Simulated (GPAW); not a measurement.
# MoPbO3: cost and accuracy of the k mesh

One start of MoPbO3 is run at each rung of the k mesh.

Main program and level: GPAW 26.7.0; PBE with U = 2 eV on Mo d; plane waves with GPAW's PAW setups, scalar-relativistic.

### Step 1. Set-up

It takes space group Pm-3m (No. 221, cubic). The conventional cell has a = 4.108 Å, b = 4.108 Å, c = 4.108 Å, α = 90.00°, β = 90.00°, γ = 90.00°. Nearest to Mo lie 6 O at 2.05 Å. Pb has 12 O at 2.90 Å nearest. Nearest to O lie 2 Mo at 2.05 Å. Farther neighbours and most contacts between anions are not listed.

The cell comes from a database of computed structures and need not be the stable phase.

### Step 2. Rung 1 (mesh 2×2×2), start ferro +

The ladder starts at a coarse mesh; cost grows with the number of points.

The input, order1.py:

```python
import json
import numpy as np
from ase import Atoms
from ase.parallel import paropen, parprint
from gpaw import GPAW

atoms = Atoms(['Mo', 'Pb', 'O', 'O', 'O'],
    cell=[[4.107546, 0.0, 0.0],
         [0.0, 4.107546, 0.0],
         [0.0, 0.0, 4.107546]],
    scaled_positions=[[0.5, 0.5, 0.5],
         [0.0, 0.0, 0.0],
         [0.5, 0.5, 0.0],
         [0.5, 0.0, 0.5],
         [0.0, 0.5, 0.5]],
    pbc=True,
    magmoms=[2.0, 0.0, 0.0, 0.0, 0.0])
atoms.calc = GPAW(mode={'name': 'pw', 'ecut': 700},
    xc='PBE',
    kpts={'size': (2, 2, 2), 'gamma': True},
    occupations={'name': 'fermi-dirac', 'width': 0.05},
    convergence={'density': 1e-05, 'energy': 1e-05},
    maxiter=200,
    mixer={'name': 'pulay', 'beta': 0.1, 'nmaxold': 5, 'weight': 1},
    setups={'Mo': ':d,2.0'},
    symmetry={'tolerance': 1e-4},
    txt='order1.txt')
e = atoms.get_potential_energy(force_consistent=True)
res = {'free_energy': e, 'energy_sigma0': atoms.get_potential_energy(), 'fermi_energy': atoms.calc.get_fermi_level()}
res['moments'] = atoms.get_magnetic_moments().tolist()
res['total'] = atoms.get_magnetic_moment()
parprint('site moments (muB):', np.round(res['moments'], 3))
parprint(f"total moment: {res['total']:.3f} muB")
parprint(f'free energy: {e:.6f} eV')
atoms.calc.write('order1.gpw')
with paropen('results.json', 'w') as f:
    json.dump(res, f)
```

On the command line:

```
$ OMP_NUM_THREADS=1 python3 order1.py > order1.log
```

Numbers of over 12 decimals in the logs are rounded to 6 here.

What it wrote:

```text
site moments (muB): [0.189 0.064 0.011 0.011 0.011]
total moment: 0.473 muB
free energy: -35.721505 eV

--- order1.txt ---
Input parameters:
  mode=PW(ecut=700),
  convergence={'density': 1e-05, 'energy': 1e-05},
  kpts=MonkhorstPack(size=(2, 2, 2), gamma=True),
  maxiter=200,
  mixer=Pulay(name='pulay', nmaxold=5, beta=0.1, weight=1, sigma=0.015, g_ss=None),
  occupations=Occupations(name='fermi-dirac', width=0.05),
  setups={'Mo': ':d,2.0'},
  symmetry=Symmetry(tolerance=0.0001),
  xc=XC(name='PBE')

Diagonalizing LCAO Hamiltonian
Converting LCAO to pw mode
    .---------.
   /|         |
  / |         |
 *  |         |
 | O|   Mo    |
 |  .-O-------.
 | /    O    /
 |/         /
 Pb--------*

Atoms  # Å, Bohr magnetons
|   | symbol |        x |        y |        z |    initial magnetic moments |
|---|--------|----------|----------|----------|-----------------------------|
| 0 |     Mo | 2.053773 | 2.053773 | 2.053773 | ( 0.0000,  0.0000,  2.0000) |
| 1 |     Pb | 0.000000 | 0.000000 | 0.000000 | ( 0.0000,  0.0000,  0.0000) |
| 2 |      O | 2.053773 | 2.053773 | 0.000000 | ( 0.0000,  0.0000,  0.0000) |
| 3 |      O | 2.053773 | 0.000000 | 2.053773 | ( 0.0000,  0.0000,  0.0000) |
| 4 |      O | 0.000000 | 2.053773 | 2.053773 | ( 0.0000,  0.0000,  0.0000) |

Unit cell  # Å
| periodic |        x |        y |        z |  lengths |    angles |
|----------|----------|----------|----------|----------|-----------|
|      yes | 4.107546 | 0.000000 | 0.000000 | 4.107546 | 90.000000 |
|      yes | 0.000000 | 4.107546 | 0.000000 | 4.107546 | 90.000000 |
|      yes | 0.000000 | 0.000000 | 4.107546 | 4.107546 | 90.000000 |

Number of symmetries: 48

BZ-sampling:
  Number of BZ points: 8
  Number of IBZ points: 4

  Monkhorst-Pack size: [2, 2, 2]
  Monkhorst-Pack shift: [0.25, 0.25, 0.25]

Plane wave coefficients: 2968
Cutoff: 700.0 eV

Spin-components: 2 (collinear spins)
Bands:           33
Projectors:      27
Spin-degeneracy: 1
Datatype:        complex128

Parallelization:
  kpt:    1
  domain: 1
  band:   1

Density:
  Valence electrons: 46.0
  Components: 2
  Grid points: [27 27 27]
  Charge: 0.0  # |e|

Potential:
  Grid points: [27 27 27]

[... setups left out ...]
Reference energy: -683531.092899  # eV

eigensolver:
  PPCG
  Converge bands: occupied
  niter=2

density mixing:
  Pulay-Mixer
  Linear mixing parameters: 0.1
  Old densities: 5
  No metric

occupation numbers:
  Fermi-Dirac:
    width: 0.0500  # eV

poisson solver:
  ecut: 5600.0  # eV

xc functional:
  name: PBE with 2 nearest neighbor stencil

convergence criteria:
- Maximum integral of absolute [dens]ity change: 1e-05 electrons / valence electron
- Maximum [total energy] change in last 3 cyles: 1e-05 eV / valence electron
- Maximum integral of absolute [eigenst]ate change: 4e-08 eV^2 / valence electron
maximum number of iterations: 200

SCF iterations
|iter     |      energy | eigst |  dens |  magmom |
|---------|-------------|-------|-------|---------|
|iter:   1|       0s |  -40.579886 | +0.16 |       |  +1.9845|
|iter:   2|       4s |  -37.616107 | -0.99 | -0.85 |  +1.9114|
|iter:   3|       7s |  -35.824518 | -1.06 | -0.94 |  +1.6489|
|iter:   4|      10s |  -35.611052 | -1.80 | -1.18 |  +1.4138|
|iter:   5|      13s |  -35.847796 | -1.89 | -1.30 |  +0.8645|
|iter:   6|      16s |  -36.052315 | -2.60 | -1.36 |  +0.7760|
|iter:   7|      19s |  -35.798566 | -2.29 | -1.35 |  +0.5761|
|iter:   8|      22s |  -35.718617 | -2.64 | -1.52 |  +0.3588|
|iter:   9|      25s |  -35.710385 | -4.03 | -1.74 |  +0.3343|
|iter:  10|      29s |  -35.709078 | -2.46 | -1.80 |  +0.2114|
[... 18 iterations left out ...]
|iter:  29|      88s |  -35.699424c| -6.75 | -3.92 |  +0.4746|
|iter:  30|      89s |  -35.699412c| -7.53c| -3.99 |  +0.4742|
|iter:  31|      92s |  -35.699383c| -7.74c| -4.06 |  +0.4737|
|iter:  32|      94s |  -35.699379c| -7.83c| -4.25 |  +0.4741|
|iter:  33|      97s |  -35.699334c| -7.51c| -4.30 |  +0.4734|
|iter:  34|      99s |  -35.699324c| -7.89c| -4.53 |  +0.4729|
|iter:  35|     101s |  -35.699328c| -7.81c| -4.71 |  +0.4729|
|iter:  36|     102s |  -35.699334c| -8.42c| -4.96 |  +0.4731|
|iter:  37|     104s |  -35.699335c| -8.97c| -4.95 |  +0.4732|
|iter:  38|     106s |  -35.699331c| -8.34c| -5.01c|  +0.4730|

Converged in 38 steps
Energy contributions relative to reference atoms: (reference = -683531.092899)

Energy contributions:
  Kinetic:           4.930032
  Coulomb:         -17.029475
  Zero:              0.205275
  External:          0.000000
  Xc:              -23.782989
  Entropy:          -0.044348
  Spinorbit:         0.000000
  ----------------------------
  Free energy:     -35.721505
  Extrapolated:    -35.699331

dipole moment: (-28.899159, -28.899159, -28.899159)  # |e|*Ang

Total magnetic moment: (0.000000, 0.000000, 0.473044)

Local magnetic moments
|        x |        y |        z |
|----------|----------|----------|
| 0.000000 | 0.000000 | 0.188600 |  # Mo   0
| 0.000000 | 0.000000 | 0.063726 |  # Pb   1
| 0.000000 | 0.000000 | 0.011022 |  # O    2
| 0.000000 | 0.000000 | 0.011022 |  # O    3
| 0.000000 | 0.000000 | 0.011022 |  # O    4

Fermi level: 8.937
Eigenvalues  # (at kpt = [0.000, 0.000, 0.000])
| band index |      eig [eV] | occ [0-1] |      eig [eV] | occ [0-1] |
|------------|---------------|-----------|---------------|-----------|
|          0 |       -54.618 |     1.000 |       -54.478 |     1.000 |
|        ... |               |           |               |           |
|         17 |         5.035 |     1.000 |         5.065 |     1.000 |
|         18 |         5.035 |     1.000 |         5.065 |     1.000 |
|         19 |         5.275 |     1.000 |         5.299 |     1.000 |
|         20 |         5.275 |     1.000 |         5.299 |     1.000 |
|         21 |         5.275 |     1.000 |         5.299 |     1.000 |
|         22 |         6.810 |     1.000 |         7.172 |     1.000 |
|         23 |         6.810 |     1.000 |         7.172 |     1.000 |
|         24 |         6.810 |     1.000 |         7.172 |     1.000 |
|         25 |        10.216 |     0.000 |        10.328 |     0.000 |
|         26 |        10.216 |     0.000 |        10.328 |     0.000 |
|         27 |        13.101 |     0.000 |        13.264 |     0.000 |
|         28 |        13.101 |     0.000 |        13.264 |     0.000 |
|         29 |        13.101 |     0.000 |        13.264 |     0.000 |
|         30 |        15.960 |     0.000 |        16.250 |     0.000 |
|         31 |        15.960 |     0.000 |        16.250 |     0.000 |
|         32 |        24.075 |     0.000 |        24.208 |     0.000 |

No gap
No difference between direct/indirect transitions
```

The job ended after 1.9 min (1 MPI rank of Arm Neoverse N1, shared host; peak memory 0.19 GiB).

Spin moment in the augmentation sphere by atom:

```csv
atom,spin moment in the augmentation sphere (μB)
Mo1,0.189
Pb2,0.064
O3,0.011
O4,0.011
O5,0.011
```

Read from the output:

* magnetization: 0.4730 μB
* final state: ferromagnetic

After 38 cycles the largest moment stands at 0.189 μB.

### Step 3. Rung 2 (mesh 2×2×2), start ferro +

order1.py is that of step 2.

What it wrote:

```text
site moments (muB): [0.189 0.064 0.011 0.011 0.011]
total moment: 0.473 muB
free energy: -35.721505 eV

--- order1.txt ---
Input parameters:
  mode=PW(ecut=700),
  convergence={'density': 1e-05, 'energy': 1e-05},
  kpts=MonkhorstPack(size=(2, 2, 2), gamma=True),
  maxiter=200,
  mixer=Pulay(name='pulay', nmaxold=5, beta=0.1, weight=1, sigma=0.015, g_ss=None),
  occupations=Occupations(name='fermi-dirac', width=0.05),
  setups={'Mo': ':d,2.0'},
  symmetry=Symmetry(tolerance=0.0001),
  xc=XC(name='PBE')

Diagonalizing LCAO Hamiltonian
Converting LCAO to pw mode
    .---------.
   /|         |
  / |         |
 *  |         |
 | O|   Mo    |
 |  .-O-------.
 | /    O    /
 |/         /
 Pb--------*

Atoms  # Å, Bohr magnetons
|   | symbol |        x |        y |        z |    initial magnetic moments |
|---|--------|----------|----------|----------|-----------------------------|
| 0 |     Mo | 2.053773 | 2.053773 | 2.053773 | ( 0.0000,  0.0000,  2.0000) |
| 1 |     Pb | 0.000000 | 0.000000 | 0.000000 | ( 0.0000,  0.0000,  0.0000) |
| 2 |      O | 2.053773 | 2.053773 | 0.000000 | ( 0.0000,  0.0000,  0.0000) |
| 3 |      O | 2.053773 | 0.000000 | 2.053773 | ( 0.0000,  0.0000,  0.0000) |
| 4 |      O | 0.000000 | 2.053773 | 2.053773 | ( 0.0000,  0.0000,  0.0000) |

Number of symmetries: 48

BZ-sampling:
  Number of BZ points: 8
  Number of IBZ points: 4

  Monkhorst-Pack size: [2, 2, 2]
  Monkhorst-Pack shift: [0.25, 0.25, 0.25]

Plane wave coefficients: 2968
Cutoff: 700.0 eV

Spin-components: 2 (collinear spins)
Bands:           33
Projectors:      27
Spin-degeneracy: 1
Datatype:        complex128

Parallelization:
[...]
|iter:  37|     104s |  -35.699335c| -8.97c| -4.95 |  +0.4732|
|iter:  38|     106s |  -35.699331c| -8.34c| -5.01c|  +0.4730|

Converged in 38 steps
Energy contributions relative to reference atoms: (reference = -683531.092899)

Energy contributions:
  Kinetic:           4.930032
  Coulomb:         -17.029475
  Zero:              0.205275
  External:          0.000000
  Xc:              -23.782989
  Entropy:          -0.044348
  Spinorbit:         0.000000
  ----------------------------
  Free energy:     -35.721505
  Extrapolated:    -35.699331

dipole moment: (-28.899159, -28.899159, -28.899159)  # |e|*Ang

Total magnetic moment: (0.000000, 0.000000, 0.473044)

Local magnetic moments
|        x |        y |        z |
|----------|----------|----------|
| 0.000000 | 0.000000 | 0.188600 |  # Mo   0
| 0.000000 | 0.000000 | 0.063726 |  # Pb   1
| 0.000000 | 0.000000 | 0.011022 |  # O    2
| 0.000000 | 0.000000 | 0.011022 |  # O    3
| 0.000000 | 0.000000 | 0.011022 |  # O    4

Fermi level: 8.937
Eigenvalues  # (at kpt = [0.000, 0.000, 0.000])
| band index |      eig [eV] | occ [0-1] |      eig [eV] | occ [0-1] |
|------------|---------------|-----------|---------------|-----------|
|          0 |       -54.618 |     1.000 |       -54.478 |     1.000 |
|        ... |               |           |               |           |
|         17 |         5.035 |     1.000 |         5.065 |     1.000 |
|         18 |         5.035 |     1.000 |         5.065 |     1.000 |
|         19 |         5.275 |     1.000 |         5.299 |     1.000 |
|         20 |         5.275 |     1.000 |         5.299 |     1.000 |
[...]
|         29 |        13.101 |     0.000 |        13.264 |     0.000 |
|         30 |        15.960 |     0.000 |        16.250 |     0.000 |
|         31 |        15.960 |     0.000 |        16.250 |     0.000 |
|         32 |        24.075 |     0.000 |        24.208 |     0.000 |

No gap
No difference between direct/indirect transitions
```

The job ended after 1.9 min (1 MPI rank; peak memory 0.19 GiB).

Spin moment in the augmentation sphere by atom:

```csv
atom,spin moment in the augmentation sphere (μB)
Mo1,0.189
Pb2,0.064
O3,0.011
O4,0.011
O5,0.011
```

Numbers from this step:

- magnetization: 0.4730 μB
- final state: ferromagnetic

The largest moment is that of rung 1, at 1.0 times its CPU time.

### Step 4. Rung 3 (mesh 4×4×4), start ferro +

order1.py is the script of step 3 with these lines changed:

```diff
@@ -19,3 +19,3 @@
     xc='PBE',
-    kpts={'size': (2, 2, 2), 'gamma': True},
+    kpts={'size': (4, 4, 4), 'gamma': True},
     occupations={'name': 'fermi-dirac', 'width': 0.05},
```

What it wrote:

```text
site moments (muB): [ 1.793  0.008 -0.005 -0.005 -0.005]
total moment: 2.000 muB
free energy: -36.248967 eV

--- order1.txt ---
Input parameters:
  mode=PW(ecut=700),
  convergence={'density': 1e-05, 'energy': 1e-05},
  kpts=MonkhorstPack(size=(4, 4, 4), gamma=True),
  maxiter=200,
  mixer=Pulay(name='pulay', nmaxold=5, beta=0.1, weight=1, sigma=0.015, g_ss=None),
[...]
|         19 |         5.460 |     1.000 |         5.435 |     1.000 |
[...]
|         28 |        13.091 |     0.000 |        13.118 |     0.000 |
|         29 |        13.091 |     0.000 |        13.118 |     0.000 |
|         30 |        16.050 |     0.000 |        16.099 |     0.000 |
|        ... |               |           |               |           |
|         32 |        24.026 |     0.000 |        24.484 |     0.000 |

No gap
No difference between direct/indirect transitions


[key lines of the parts left out:]
Free energy:     -36.248967
Converged in 27 steps
dipole moment: (-28.875398, -28.875398, -28.875398)  # |e|*Ang
Fermi level: 8.335
```

It took 3 min on 1 MPI rank; peak memory 0.21 GiB.

Read from the output:

```
magnetization  : 2.000 μB
final state    : ferromagnetic
largest moment : 1.793 μB
```

The largest moment moves by +1.60 μB from rung 2, at 1.6 times its CPU time.

### Step 5. Rung 4 (mesh 6×6×6), start ferro +

order1.py is the script of step 4 with these lines changed:

```diff
@@ -19,3 +19,3 @@
     xc='PBE',
-    kpts={'size': (4, 4, 4), 'gamma': True},
+    kpts={'size': (6, 6, 6), 'gamma': True},
     occupations={'name': 'fermi-dirac', 'width': 0.05},
```

What it wrote:

```text
site moments (muB): [ 1.792  0.006 -0.003 -0.003 -0.003]
total moment: 2.000 muB
free energy: -36.241018 eV

--- order1.txt ---
Input parameters:
  mode=PW(ecut=700),
  convergence={'density': 1e-05, 'energy': 1e-05},
  kpts=MonkhorstPack(size=(6, 6, 6), gamma=True),
  maxiter=200,
  mixer=Pulay(name='pulay', nmaxold=5, beta=0.1, weight=1, sigma=0.015, g_ss=None),
[...]
|         19 |         5.459 |     1.000 |         5.435 |     1.000 |
[...]
|         28 |        13.089 |     0.000 |        13.114 |     0.000 |
|         29 |        13.089 |     0.000 |        13.114 |     0.000 |
|         30 |        16.052 |     0.000 |        16.094 |     0.000 |
|        ... |               |           |               |           |
|         32 |        24.028 |     0.000 |        24.483 |     0.000 |

No gap
No difference between direct/indirect transitions


[key lines of the parts left out:]
Free energy:     -36.241018
Converged in 22 steps
dipole moment: (-28.874624, -28.874624, -28.874624)  # |e|*Ang
Fermi level: 8.299
```

Run time: 4.6 min. Hardware: 1 MPI rank; peak memory 0.25 GiB.

Read from the output:

| Quantity | Value |
| --- | --- |
| magnetization | 2.000 μB |
| final state | ferromagnetic |
| largest moment | 1.792 μB |

The largest moment is that of rung 3, at 1.5 times its CPU time.

### Step 6. Rung 5 (mesh 8×8×8), start ferro +

order1.py is the script of step 5 with these lines changed:

```diff
@@ -19,3 +19,3 @@
     xc='PBE',
-    kpts={'size': (6, 6, 6), 'gamma': True},
+    kpts={'size': (8, 8, 8), 'gamma': True},
     occupations={'name': 'fermi-dirac', 'width': 0.05},
```

What it wrote:

```text
site moments (muB): [ 1.793  0.006 -0.002 -0.002 -0.002]
total moment: 2.000 muB
free energy: -36.235376 eV

--- order1.txt ---
Input parameters:
  mode=PW(ecut=700),
  convergence={'density': 1e-05, 'energy': 1e-05},
  kpts=MonkhorstPack(size=(8, 8, 8), gamma=True),
  maxiter=200,
  mixer=Pulay(name='pulay', nmaxold=5, beta=0.1, weight=1, sigma=0.015, g_ss=None),
[...]
|         19 |         5.459 |     1.000 |         5.435 |     1.000 |
[...]
|         28 |        13.088 |     0.000 |        13.114 |     0.000 |
|         29 |        13.088 |     0.000 |        13.114 |     0.000 |
|         30 |        16.053 |     0.000 |        16.094 |     0.000 |
|        ... |               |           |               |           |
|         32 |        24.029 |     0.000 |        24.483 |     0.000 |

No gap
No difference between direct/indirect transitions


[key lines of the parts left out:]
Free energy:     -36.235376
Converged in 22 steps
dipole moment: (-28.874145, -28.874145, -28.874145)  # |e|*Ang
Fermi level: 8.289
```

Elapsed: 8 min, on 1 MPI rank; peak memory 0.31 GiB.

Read from the output:

| Quantity | Value |
| --- | --- |
| magnetization | 2.000 μB |
| final state | ferromagnetic |
| largest moment | 1.793 μB |

The largest moment is that of rung 4, at 1.7 times its CPU time.

### Step 7. A faulty input

A slip in the input shows what the program catches and what it lets pass.

run.py, as its differences from order1.py of step 6:

```diff
@@ -20,5 +20,5 @@
     kpts={'size': (8, 8, 8), 'gamma': True},
-    occupations={'name': 'fermi-dirac', 'width': 0.05},
+    occupation={'name': 'fermi-dirac', 'width': 0.05},
     convergence={'density': 1e-05, 'energy': 1e-05},
-    maxiter=200,
+    maxiter=60,
     mixer={'name': 'pulay', 'beta': 0.1, 'nmaxold': 5, 'weight': 1},
@@ -26,3 +26,3 @@
     symmetry={'tolerance': 1e-4},
-    txt='order1.txt')
+    txt='run.txt')
 e = atoms.get_potential_energy(force_consistent=True)
@@ -34,3 +34,3 @@
 parprint(f'free energy: {e:.6f} eV')
-atoms.calc.write('order1.gpw')
+atoms.calc.write('run.gpw')
 with paropen('results.json', 'w') as f:
```

On the command line:

```
$ OMP_NUM_THREADS=1 python3 run.py > run.log
```

What it wrote:

```text
TypeError: GPAW() got an unexpected keyword argument 'occupation'
```

Elapsed: 1.7 s, on 1 MPI rank; peak memory 0.1 GiB.

The run ended with an error.

The program's message: “TypeError: GPAW() got an unexpected keyword argument 'occupation'”

A key was misspelt on purpose.

The name must match the manual letter for letter.

### Step 8. The rungs together

Ladder, by row:

```csv
rung,mesh,state from the first start,"moment, first (μB)",CPU time (s)
1,2x2x2,ferromagnetic,0.1886,114.6
2,2x2x2,ferromagnetic,0.1886,115
3,4x4x4,ferromagnetic,1.793,180.7
4,6x6x6,ferromagnetic,1.792,276
5,8x8x8,ferromagnetic,1.793,478.9
```

### Step 9. What came out

| Property | Result |
| --- | --- |
| range of the moment in the table, first start | 0.189 to 1.79 μB |
| range of CPU time | 1.9 min to 8 min |
| first rung from which all stay within 0.03 μB of the last | 3 |

**Reading.** From rung 3 on the result stays within 8.7e-4 μB of the last rung, inside the margin of 0.03 μB set for it, at 38 % of the last rung's cost. Rungs 1 and 2 have the same input, so their agreement tests nothing. Only the parallel start was run, so no other order was compared.

[Logs and program files are shortened in this print: banners, set-up blocks, solver, clock and traceback lines can be left out without a mark of their own.]

[Logs are printed without paths, hosts, clocks, repeated set-up lines and the standing remarks that a program may print on its own settings, such as how far it seeks lower states.]

[Hosts, paths, dates, database ids (printed as entryN), source tags and the programs' standing remarks are cut or masked in the printed files.]

[Where a cell is said to come from a database of computed structures, the database is the Materials Project.]
